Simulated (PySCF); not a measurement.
Gas-phase reaction: 3 SiCl₂ ⇌ Si + 2 SiCl₃

Method: PySCF energies (xtb for GFN2) plus ideal-gas RRHO corrections (1 bar). Table values come from the NASA 1993 polynomials. After a fit of one offset per element over all species, the range-separated, M06-2X, PBE0/def2-QZVP and CCSD(T)/def2-TZVPP enthalpies, where run, lie to one side of the table for SiCl₃ (+68 kJ/mol): a fault of the table's entry, another state or a shared error of the levels is possible; this was not checked at source. † marks an energy on the PBE0/def2-TZVP geometry and frequencies; other levels use their own. MP2 and CCSD(T) freeze the core. Open shells (unrestricted): Si (multiplicity 3, electronic degeneracy 9), SiCl₃ (multiplicity 2); the rest are closed-shell singlets. GFN2 has no spin-polarisation term. Spin-orbit splitting is ignored; it lowers the true energy and changes the entropy of Si. B3LYP is the form with VWN-RPA correlation. For this reaction the table lies outside the span of B3LYP, CCSD(T), M06-2X, MP2, PBE0, r2SCAN, ωB97M-V, ωB97X-V in their largest bases here; which side is off was not settled. MP2 isn't extrapolated to the basis-set limit; its ΔH°(298 K) is 245.8 kJ in def2-SVP and 270.3 kJ in def2-TZVPP. CCSD(T) isn't extrapolated to the basis-set limit; its ΔH°(298 K) is 277.6 kJ in def2-SVP and 291.6 kJ in def2-TZVPP. The harmonic model lacks anharmonicity and excited electronic states, which grow with temperature; levels with a mode under 35 cm⁻¹ are left out. The table's entry may be an old estimate for SiCl₂, SiCl₃ (not checked at source).

```json
[
 {"level": "table", "ΔH°(298 K), kJ": "175.1", "minus table": "-", "ΔG°(800 K), kJ": "203.7"},
 {"level": "B3LYP/def2-TZVP†", "ΔH°(298 K), kJ": "316.4", "minus table": "141.3", "ΔG°(800 K), kJ": "343.0"},
 {"level": "BLYP/def2-TZVP†", "ΔH°(298 K), kJ": "341.6", "minus table": "166.5", "ΔG°(800 K), kJ": "368.2"},
 {"level": "CCSD(T)/def2-SVP†", "ΔH°(298 K), kJ": "277.6", "minus table": "102.5", "ΔG°(800 K), kJ": "304.2"},
 {"level": "GFN2-xTB", "ΔH°(298 K), kJ": "427.2", "minus table": "252.1", "ΔG°(800 K), kJ": "448.0"},
 {"level": "MP2/def2-SVP†", "ΔH°(298 K), kJ": "245.8", "minus table": "70.7", "ΔG°(800 K), kJ": "272.4"},
 {"level": "PBE/def2-SVP", "ΔH°(298 K), kJ": "309.7", "minus table": "134.6", "ΔG°(800 K), kJ": "335.0"},
 {"level": "LDA/def2-TZVP†", "ΔH°(298 K), kJ": "336.9", "minus table": "161.8", "ΔG°(800 K), kJ": "363.4"},
 {"level": "ωB97M-V/def2-TZVP†", "ΔH°(298 K), kJ": "341.9", "minus table": "166.8", "ΔG°(800 K), kJ": "368.5"},
 {"level": "ωB97X-V/def2-TZVP†", "ΔH°(298 K), kJ": "293.8", "minus table": "118.7", "ΔG°(800 K), kJ": "320.4"}
]
```
